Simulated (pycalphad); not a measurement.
Computed with pycalphad from the COST 507 light-alloy database (1999), at 1 atm. These are 1990s assessments: newer ones move some temperatures and phases. Phase fractions are per mole of atoms.

Task: Give the equilibrium state of Al-37.7W (at.%) at 1550 K.

Result: AL4W, fraction 0.725, with 20.0 W at.%; bcc, fraction 0.275, with 84.4 W at.%.

Task: Give the equilibrium state of Al-37.7W (at.%) at 1650 K.

Result: 
```
T = 1650.00 K, P = 101325 Pa, N = 1 mol of atoms
G = -96829 J/mol, H = 43527 J/mol, S = 85.06 J/(mol K)  (SER reference)
chemical potentials (J/mol): Al -99082, W -93107
phase             fraction      x(Al)       x(W)
AL2W                0.9171     0.6667     0.3333
BCC_A2              0.0829     0.1399     0.8601
```

Database names, with the compositions (at.%) that they take in these runs: AL2W: Al 67 W 33; AL4W: Al 80 W 20. BCC_A2 is bcc.
